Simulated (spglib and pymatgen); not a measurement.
**PrZnIn in P6₃/mmc**

Space group P6₃/mmc (No. 194); a = 4.711 Å, b = 4.711 Å, c = 7.798 Å, α = 90.00°, β = 90.00°, γ = 120.00°

| atom | site | symmetry | x | y | z |
|---|---|---|---|---|---|
| Pr | 2a | -3m. | 0.0000 | 0.0000 | 0.0000 |
| Zn | 2d | -6m2 | 0.6667 | 0.3333 | 0.2500 |
| In | 2c | -6m2 | 0.3333 | 0.6667 | 0.2500 |

In the conventional cell, repeated periodically, the In atom at (0.3333, 0.6667, 0.2500) of the first cell is replaced by Sc; no atom relaxes.

Q: Give the symmetry of the changed crystal and its independent sites.

A: Hexagonal, point group -6m2 (order 12, from 24), Pearson symbol hP6. (No energy is implied.) Sites in one of the equivalent settings:

Space group P-6m2 (No. 187); a = 4.711 Å, b = 4.711 Å, c = 7.798 Å, α = 90.00°, β = 90.00°, γ = 120.00°

| atom | site | symmetry | x | y | z |
|---|---|---|---|---|---|
| Pr | 2g | 3m. | 0.0000 | 0.0000 | 0.2500 |
| Zn | 1e | -6m2 | 0.6667 | 0.3333 | 0.0000 |
| Zn | 1d | -6m2 | 0.3333 | 0.6667 | 0.5000 |
| In | 1f | -6m2 | 0.6667 | 0.3333 | 0.5000 |
| Sc | 1c | -6m2 | 0.3333 | 0.6667 | 0.0000 |

Coordinates from mp-1018952 of the Materials Project (computed, not measured). (spglib and pymatgen; tolerance 0.01 Å.)
